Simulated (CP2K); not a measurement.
# Convergence study of the cutoff of the density grid for YSF (P4mm, 6 atoms in the cell)

```
YSF
1.0
    3.79185     0.00000     0.00000
    0.00000     3.79185     0.00000
    0.00000     0.00000     6.86080
Y S F
2 2 2
Direct
  0.00000   0.50000   0.23452
  0.50000   0.00000   0.77277
  0.00000   0.50000   0.64557
  0.50000   0.00000   0.35443
  0.00000   0.00000   0.00000
  0.50000   0.50000   0.00000
```

Level of theory: PBEsol, GPW, DZVP-MOLOPT-SR-GTH basis, GTH-PBE potentials (GTH_POTENTIALS) (CP2K).

Base settings: CUTOFF = 550 Ry; REL_CUTOFF = 40 Ry; KPOINTS/SCHEME = MONKHORST-PACK 3 3 2; GAMMA_CENTERED = T; XC_FUNCTIONAL = PBE:PBESOL; Y/BASIS_SET = DZVP-MOLOPT-SR-GTH; Y/POTENTIAL = GTH-PBE-q11; S/BASIS_SET = DZVP-MOLOPT-SR-GTH; S/POTENTIAL = GTH-PBE-q6; F/BASIS_SET = DZVP-MOLOPT-SR-GTH.

The second cell is the first with its lattice scaled by 0.98.

The mesh stays at the base's, so the ladder's end is converged at best in this setting alone.

Only quantities that move along the ladder and can be compared are tabulated; the gap is left out on so coarse a mesh.

Core times come from one kind of shared machine, to one figure; runs under 30 s give none.

The starting cell comes from a database of computed structures (which also holds hypothetical and non-ambient phases and stackings), without a prior relaxation at this level. Its lattice was rescaled by up to half a per cent. One atom was moved a little off its site on purpose. Values carry the incompleteness of an atom-centred basis. The potentials were made for another functional than the one used. In the base run, with a pressure of about -4 GPa the cell is away from its equilibrium volume at this level.

| CUTOFF | free energy less the last step's (meV/atom) | energy of the compressed cell less the first (meV/atom) | pressure (GPa) | largest difference of a force vector from the last step's (eV/Å) | core time / last (rough) |
|---|---|---|---|---|---|
| 330 Ry | -9.47 | -1.50 | -3.56 | 0.040 | 0.7 |
| 380 Ry | -6.41 | -0.11 | -3.57 | 0.040 | 0.6 |
| 440 Ry | -1.68 | -2.86 | -3.76 | 0.034 | 0.7 |
| 500 Ry | -1.37 | -2.97 | -3.78 | 0.025 | 0.5 |
| 550 Ry | -1.30 | -3.02 | -3.79 | 0.025 | 0.9 |
| 600 Ry | -1.04 | -3.04 | -3.79 | 0.018 | 0.8 |
| 660 Ry | -1.03 | -2.99 | -3.79 | 0.018 | 0.6 |
| 740 Ry | -0.77 | -2.98 | -3.79 | 0.013 | 0.8 |
| 820 Ry | -0.51 | -2.99 | -3.79 | 0.009 | 0.6 |
| 960 Ry | -0.43 | -3.02 | -3.79 | 0.008 | 0.8 |
| 1100 Ry | 0.06 | -3.08 | -3.79 | 0.013 | 0.7 |
| 1320 Ry | 0.00 | -2.97 | -3.79 | 0.000 | 1 |

Coarsest CUTOFF that holds the pressure within 0.2 GPa of the last step, with all finer ones: 440 Ry; the step before is off by 0.22 GPa.

Coarsest CUTOFF that holds the forces within 0.02 eV/Å: not settled: the last two steps still differ by 0.013 eV/Å, over half the tolerance, so the ladder does not show it.

Coarsest CUTOFF that holds the energy of the compressed cell less the first within 1 meV/atom of the last step, with all finer ones: 440 Ry; the step before is off by 2.9 meV/atom.

The energy difference between the two cells stays within 1 meV/atom of the last step's from 440 Ry on, the total only from 740 Ry on: much of the error is common to both cells and cancels.

Left out of this page: 5 runs of the series unsound by tests on forces, stress, charge or solver warnings.
